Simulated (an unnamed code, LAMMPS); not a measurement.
# A frame of liquid (Rb,K,Na)F from 1300 K (108 atoms): geometry optimisation, part 2 of 2

How does a frame of liquid (Rb,K,Na)F from 1300 K (108 atoms) relax, and what do bonds, charges and levels look like afterwards?

unnamed code; Kohn-Sham DFT, PBE, PAW (set soft_2), plane waves.

The cell: 22 Rb, 18 K, 14 Na and 54 F. The starting topology of bonds comes from the classical model. The ion parameters were fitted for water, not for melts. Sampling is at Γ alone, for a cell whose shortest periodic width is 14 Å.

So far, density (g/cm³): step 5 (distances and neighbours after relaxation) 2.21.

## (6) Single point at the relaxed geometry

One more single point at the end of the walk gives the fuller output and checks the residual forces.

Contents of input.yaml:

```yaml
crystal:
  lattice:
    - [14.3532, 0.0, 0.0]
    - [0.0, 14.3532, 0.0]
    - [0.0, 0.0, 14.3532]
  atoms:
    - { symbol: Rb, position: [0.46888, 0.69087, 0.03208] }
    - { symbol: Rb, position: [0.44959, 0.17958, 0.95944] }
    - { symbol: Rb, position: [0.27685, 0.98478, 0.95834] }
    - { symbol: Rb, position: [0.14448, 0.14376, 0.14377] }
    - { symbol: Rb, position: [0.9083, 0.8118, 0.39695] }
    - { symbol: Rb, position: [0.97049, 0.15229, 0.90141] }
    - { symbol: Rb, position: [0.90831, 0.41365, 0.56862] }
    - { symbol: Rb, position: [0.20633, 0.43779, 0.49307] }
    - { symbol: Rb, position: [0.25142, 0.43385, 0.98351] }
    - { symbol: Rb, position: [0.39983, 0.75808, 0.46039] }
    - { symbol: Rb, position: [0.62503, 0.41718, 0.69722] }
    - { symbol: Rb, position: [0.2008, 0.69631, 0.8922] }
    - { symbol: Rb, position: [0.99691, 0.88851, 0.9074] }
    - { symbol: Rb, position: [0.70289, 0.82927, 0.95794] }
    - { symbol: Rb, position: [0.32544, 0.52118, 0.25724] }
    - { symbol: Rb, position: [0.9045, 0.85722, 0.67834] }
    - { symbol: Rb, position: [0.80524, 0.05859, 0.47448] }
    - { symbol: Rb, position: [0.13331, 0.34628, 0.73415] }
    - { symbol: Rb, position: [0.63348, 0.75796, 0.58937] }
    - { symbol: Rb, position: [0.6185, 0.18906, 0.22003] }
    - { symbol: Rb, position: [0.51211, 0.45063, 0.96293] }
    - { symbol: Rb, position: [0.35194, 0.00339, 0.64466] }
    - { symbol: K, position: [0.26661, 0.18238, 0.43996] }
    - { symbol: K, position: [0.36797, 0.99972, 0.24058] }
    - { symbol: K, position: [0.97311, 0.55814, 0.79505] }
    - { symbol: K, position: [0.9949, 0.62381, 0.06806] }
    - { symbol: K, position: [0.11288, 0.66827, 0.616] }
    - { symbol: K, position: [0.37023, 0.24683, 0.71504] }
    - { symbol: K, position: [0.37039, 0.53572, 0.75049] }
    - { symbol: K, position: [0.42603, 0.76122, 0.76054] }
    - { symbol: K, position: [0.06856, 0.06371, 0.60862] }
    - { symbol: K, position: [0.70367, 0.61567, 0.79876] }
    - { symbol: K, position: [0.82864, 0.95647, 0.15687] }
    - { symbol: K, position: [0.62369, 0.7974, 0.30931] }
    - { symbol: K, position: [0.59818, 0.14554, 0.73233] }
    - { symbol: K, position: [0.51991, 0.27408, 0.44483] }
    - { symbol: K, position: [0.53296, 0.03107, 0.44554] }
    - { symbol: K, position: [0.37065, 0.27162, 0.21355] }
    - { symbol: K, position: [0.06165, 0.38307, 0.21404] }
    - { symbol: K, position: [0.09683, 0.99525, 0.36761] }
    - { symbol: Na, position: [0.45541, 0.51168, 0.45244] }
    - { symbol: Na, position: [0.85831, 0.25324, 0.112] }
    - { symbol: Na, position: [0.65878, 0.49677, 0.4166] }
    - { symbol: Na, position: [0.66753, 0.27226, 0.89086] }
    - { symbol: Na, position: [0.82062, 0.36775, 0.81823] }
    - { symbol: Na, position: [0.75027, 0.09772, 0.9868] }
    - { symbol: Na, position: [0.58268, 0.42948, 0.18604] }
    - { symbol: Na, position: [0.08802, 0.89921, 0.13617] }
    - { symbol: Na, position: [0.98346, 0.40784, 0.96725] }
    - { symbol: Na, position: [0.96691, 0.54364, 0.38093] }
    - { symbol: Na, position: [0.73974, 0.52429, 0.00313] }
    - { symbol: Na, position: [0.76916, 0.29648, 0.38018] }
    - { symbol: Na, position: [0.98737, 0.26536, 0.37544] }
    - { symbol: Na, position: [0.82865, 0.45403, 0.24482] }
    - { symbol: F, position: [0.34508, 0.09406, 0.81382] }
    - { symbol: F, position: [0.72819, 0.26366, 0.74386] }
    - { symbol: F, position: [0.72341, 0.45945, 0.13749] }
    - { symbol: F, position: [0.87909, 0.23624, 0.47753] }
    - { symbol: F, position: [0.81527, 0.49224, 0.71589] }
    - { symbol: F, position: [0.47866, 0.13981, 0.59087] }
    - { symbol: F, position: [0.32192, 0.58759, 0.44035] }
    - { symbol: F, position: [0.96152, 0.53643, 0.22379] }
    - { symbol: F, position: [0.51965, 0.29406, 0.81797] }
    - { symbol: F, position: [0.19778, 0.96524, 0.22217] }
    - { symbol: F, position: [0.68961, 0.84561, 0.15117] }
    - { symbol: F, position: [0.23492, 0.38181, 0.16629] }
    - { symbol: F, position: [0.02383, 0.73507, 0.76582] }
    - { symbol: F, position: [0.99699, 0.66548, 0.46939] }
    - { symbol: F, position: [0.09401, 0.52236, 0.94947] }
    - { symbol: F, position: [0.07618, 0.49481, 0.6415] }
    - { symbol: F, position: [0.97402, 0.34104, 0.82918] }
    - { symbol: F, position: [0.74155, 0.78619, 0.74964] }
    - { symbol: F, position: [0.63564, 0.36671, 0.32067] }
    - { symbol: F, position: [0.37987, 0.38264, 0.37892] }
    - { symbol: F, position: [0.47374, 0.89122, 0.34298] }
    - { symbol: F, position: [0.46835, 0.85654, 0.6097] }
    - { symbol: F, position: [0.99729, 0.01343, 0.76012] }
    - { symbol: F, position: [0.08211, 0.77711, 0.03837] }
    [... 24 atom lines left out ...]
    - { symbol: F, position: [0.53616, 0.61512, 0.72048] }
    - { symbol: F, position: [0.88134, 0.30595, 0.26011] }
    - { symbol: F, position: [0.2987, 0.38187, 0.80788] }
    - { symbol: F, position: [0.56452, 0.43005, 0.52171] }
    - { symbol: F, position: [0.62068, 0.11885, 0.91107] }
    - { symbol: F, position: [0.42583, 0.14367, 0.33754] }
kpoints:
  mp_grid: { grid: [1, 1, 1] }
hamiltonian:
  xc: pbe
scf:
  occupations: { method: fixed }
output:
  forces: true
  stress: true
  populations: true
  dos:
    method: { smearing: { sigma: 0.15 } }
    de: 0.1
    projected: { site_lists: { F: [F], K: [K], Na: [Na], Rb: [Rb] } }
  eigenvalues: true
  write_density: true
  write_potential: true
  volumetric_format: npy
  elf: true
```

Started as:

```console
$ dft run input.yaml --threads 4 --pin off --max-ram 8192MiB --backend cpu --events-out ev --progress --plain --runs-dir out
```

Run time: 2.2 min. Hardware: 4 threads of Arm Neoverse N1, shared host; peak memory 4 GiB; 8.8 min of CPU time.

The program notes that the exchange-correlation potential is rough where the density is thin.

Numbers from this run:

* free energy: -164150.6240 eV
* free energy per atom: -1519.9132 eV/atom
* SCF cycles: 9
* pressure: -0.7019 GPa
* r.m.s. force component: 0.00871 eV/Å
* longest force: 0.04442 eV/Å
* Fermi energy: -0.287 eV
* gap (highest filled to lowest empty level): 4.221 eV
* spilling of the projection: 0.004834

Löwdin charges by element and coordination (they lack the spilled electrons, 0.039 e an atom on average):

```csv
element,coordination,atoms,mean charge (e),spread,least,most
F,all,54,-0.786,0.0081,-0.802,-0.767
F,3,3,-0.790,0.0104,-0.802,-0.777
F,4,25,-0.789,0.0057,-0.799,-0.777
F,5,23,-0.782,0.0081,-0.794,-0.767
F,6,3,-0.781,0.0053,-0.787,-0.774
K,all,18,0.862,0.0116,0.844,0.881
K,3,1,0.876,0,0.876,0.876
K,4,10,0.868,0.0094,0.856,0.881
K,5,5,0.852,0.0079,0.844,0.864
K,6,2,0.852,7.0e-4,0.852,0.853
Na,all,14,0.803,0.0079,0.788,0.819
Na,4,11,0.806,0.0055,0.799,0.819
Na,5,3,0.792,0.0037,0.788,0.797
Rb,all,22,0.902,0.007,0.890,0.914
Rb,4,11,0.906,0.0062,0.897,0.914
Rb,5,7,0.899,0.006,0.890,0.911
Rb,6,4,0.899,0.006,0.892,0.908
```

Density of states as counts of states in windows of 1 eV (from the Fermi level), total and the larger projections:

```csv
from (eV),to (eV),total,F p,Rb p,K p
-14,-12,0.0,0.0,0.0,0.0
-12,-11,2.6,0.0,0.0,2.6
-11,-10,105.0,0.7,0.1,103.7
-10,-9,0.4,0.0,0.0,0.4
-9,-8,73.4,0.8,72.1,0.1
-8,-7,58.6,0.7,57.4,0.1
-7,-2,0.0,0.0,0.0,0.0
-2,-1,39.2,37.0,0.1,0.1
-1,0,282.1,273.2,1.5,0.7
0,1,2.7,2.6,0.0,0.0
1,4,0.0,0.0,0.0,0.0
4,5,3.9,0.1,0.0,0.0
```

With fixed occupations the program's Fermi level is the highest filled level; weight inside the gap is the broadening of levels at its edges.

Between -26 and -14 eV lie 236 more states.

The stored curve holds about 800 of the 864 electrons; the rest, give or take the few that broadening carries across the Fermi level, lie in deeper levels below its range.

The levels nearest the highest filled one (over half full), pooled over k-points and spins:

```csv
level less the highest filled one (eV),occupation
-0.205,2
-0.168,2
-0.129,2
-0.106,2
-0.077,2
0,2
4.22,0
4.95,0
5.09,0
5.11,0
5.24,0
5.33,0
```

Valence density in the ac plane at fractional y = 0.524, with atoms of Rb and K and Na and F within 0.2 Å of it. It is the smooth field of the valence electrons, not physical close to the nuclei.

Values in units of 1e0 e/Å³, 13 rows by 16 columns, each cell a mean:
```
0.4 6.1 1.0 0.1 0.1 0.4 0.3 0.2 0.3 0.1 0.0 1.9 1.4 1.6 5.4 0.3
0.2 0.5 0.1 0.0 0.0 0.2 0.2 0.0 0.1 0.0 0.0 0.1 0.0 0.1 0.3 0.2
0.8 0.0 0.0 0.0 0.1 1.1 1.2 0.1 0.0 0.0 0.0 0.1 0.1 0.1 0.3 2.1
0.2 0.2 0.0 0.0 0.1 1.8 2.0 0.1 0.1 0.1 0.0 0.1 1.0 1.8 0.1 0.4
0.7 2.5 0.2 0.0 0.0 0.1 0.1 0.0 0.0 0.0 0.0 0.0 0.2 0.3 0.0 0.0
0.1 0.3 0.1 0.0 0.0 0.0 0.0 0.0 0.0 0.0 0.0 0.0 0.0 0.0 0.0 0.0
0.0 0.0 0.1 0.2 0.1 0.1 0.5 3.6 0.1 0.0 0.1 0.0 0.0 0.0 0.0 0.0
0.3 0.0 0.0 0.0 0.1 0.2 0.6 4.3 0.1 0.1 3.6 0.6 0.3 0.5 0.2 3.5
0.3 0.0 0.0 0.0 0.2 0.5 0.1 0.0 0.0 0.0 0.1 0.0 0.1 0.1 0.1 2.7
0.3 0.0 0.0 0.1 1.2 1.8 0.5 0.0 0.0 0.0 0.0 0.0 0.0 0.1 0.4 3.0
0.3 0.0 0.0 0.0 0.3 0.7 0.3 2.7 0.7 0.0 0.0 0.1 0.1 0.0 0.4 3.0
0.0 0.0 0.0 0.0 0.0 0.0 0.2 3.4 0.8 0.0 0.0 0.2 0.1 0.0 0.0 0.0
0.1 0.2 0.1 0.1 0.1 0.0 0.0 0.1 0.1 0.0 0.0 4.3 3.3 0.2 0.3 0.1
```
Columns run along a (14.4 Å), rows up along c (14.4 Å). Atoms in or near the plane, at fractional coordinates: Rb at (0.33, 0.26), K at (0.37, 0.75), Na at (0.46, 0.45), Na at (0.74, 0.00), F at (0.96, 0.22), F at (0.09, 0.95), F at (0.88, 0.96), F at (0.47, 0.14).

Electrostatic potential energy in the ac plane at fractional y = 0.524, with atoms of Rb and K and Na and F within 0.2 Å of it. With pseudopotentials it is smooth inside the atoms' cores, unlike the true potential.

Values in eV, 13 rows by 16 columns, each cell a mean:
```
  4 -30  -2   3   3   5   5   1  -3   3   5  -8  -6  -7 -27   6
  4   2   6   5   6   6   5   4   3   5   6   5   6   6   4   1
-10   5   6   5   4 -12 -13   3   6   5   4   3   6   6   0 -27
  2   6   6   6   2 -21 -23   2   6   5   3   5  -1  -9   5  -3
  2 -16   7   6   4   2   2   5   6   5   4   6   7   6   6   6
  7   6   5   3   4   5   4   4   6   7   6   5   6   5   4   5
  6   6   3   1   5   6  -2 -17   2   5   2   3   6   6   4   4
 -1   5   4   4   6   6  -2 -19   1   2 -24  -4   5   5   2 -18
  0   5   5   4   0  -5   2   4   5   4   1   3   6   5   2 -14
  4   6   5   3 -22 -37  -8   5   6   5   5   5   3   2   3 -14
  4   5   5   4  -3 -11   2 -11   2   5   6   7   6   4   4 -13
  4   5   5   5   4   5   6 -14   1   6   6   6   6   6   6   5
  5   6   6   3   3   5   6   4   3   4   4 -16 -13   5   5   5
```
Columns run along a (14.4 Å; values clipped at the 3rd and 97th percentile), rows up along c (14.4 Å). Atoms in or near the plane, at fractional coordinates: Rb at (0.33, 0.26), K at (0.37, 0.75), Na at (0.46, 0.45), Na at (0.74, 0.00), F at (0.96, 0.22), F at (0.09, 0.95), F at (0.88, 0.96), F at (0.47, 0.14).

Mean Löwdin charges: F -0.79, K +0.86, Na +0.80, Rb +0.90 e (they miss 0.48 % of the electrons, so they add up to more than the cell's charge).

The surroundings of Na52, one of the 14 Na atoms, nearest first, numbered as they follow in the input and with coordinates relative to it.

```csv
atom,x,y,z,distance (Å),bonds,Löwdin charge (e)
Na52,0.00,0.00,0.00,0.00,5,0.80
F58,1.58,-0.86,1.40,2.28,4,-0.78
F73,-1.92,1.01,-0.85,2.33,5,-0.77
F104,1.61,0.14,-1.72,2.36,5,-0.77
F85,-1.52,-1.98,0.31,2.52,5,-0.79
F102,0.63,2.52,0.33,2.61,5,-0.77
Na54,0.85,2.26,-1.94,3.10,4,0.81
Na53,3.13,-0.45,-0.07,3.16,4,0.81
```

The column of bonds counts only the pairs F-Rb within 3.58 Å, F-K within 3.27 Å, F-Na within 2.97 Å; other neighbours, such as metal atoms beside each other in a compound, aren't counted, and periodic images can show an atom twice.

## (7) A run with a doubtful setting

A doubtful change is made on purpose, to see how the program answers.

Contents of input.yaml:

```yaml
crystal:
  lattice:
    - [14.3532, 0.0, 0.0]
    - [0.0, 14.3532, 0.0]
    - [0.0, 0.0, 14.3532]
  atoms:
    [... the 108 atom lines of step 3 ...]
kpoints:
  mp_grid: { grid: [1, 1, 1] }
hamiltonian:
  xc: pbe
scf:
  occupations: { method: fixed }
  max_iter: 50
output:
  forces: true
basis:
  ecutwfc: "520 ev"
```

Run time: 0.03 s. Hardware: 4 threads; peak memory 0.023 GiB.

The run ended with an error.

The program's message: “Error: YAML parse error: error: line 125 column 12: unknown unit factor `ev` — a unit is read by its exact case: `eV` is a unit here, `ev` is not”

The fault in the input: a cutoff in the wrong unit (basis.ecutwfc = "520 ev"). The fix is to take out basis.ecutwfc.

## (8) Results

| Item | Value |
| --- | --- |
| energy change in the relaxation | -139.4 meV/atom |
| r.m.s. displacement | 1.244 Å |
| largest displacement | 2.727 Å |
| free energy per atom | -1519.9132 eV/atom |
| pressure | -0.7019 GPa |
| r.m.s. force component | 0.00871 eV/Å |
| gap (highest filled to lowest empty level) | 4.221 eV |
| wall time of the 3 DFT runs | 42 min |

In words: Relaxation lowers the energy by 139 meV/atom and moves atoms by 1.2 Å r.m.s.; the r.m.s. force component goes from 0.32 to 0.0087 eV/Å, the pressure goes from -2.2 to -0.70 GPa, and the gap from 3.03 to 4.22 eV. By the final cutoffs 30 of 235 bonded pairs parted and 37 joined. From the first step to the last the energy fell by 15.057 eV, and the largest move was 2.73 Å (F75, with 1 other atom within 2 % of it). The F-Na bonds change most in mean length: from 2.496 Å (spread 0.213) to 2.292 Å (spread 0.099), and their number from 57 to 59. With the cutoffs above, 46 % of F atoms have 4, 56 % of K atoms have 4, 79 % of Na atoms have 4 and 50 % of Rb atoms have 4 bonded neighbours. Between filled and empty levels lie 4.22 eV (at Γ alone); a semilocal functional tends to put such gaps too low. In a disordered cell it changes from sample to sample and from frame to frame.

Caveats: The network of bonds at the start is that of the classical potential that made the cell; in DFT 30 of its 235 bonded pairs passed out of the cutoffs and 37 came within them.

[Logs are printed without paths, hosts, clocks, repeated set-up lines and the standing remarks that a program may print on its own settings, such as how far it seeks lower states.]

[Hosts, paths, dates, database ids (printed as entryN), source tags and the programs' standing remarks are cut or masked in the printed files.]
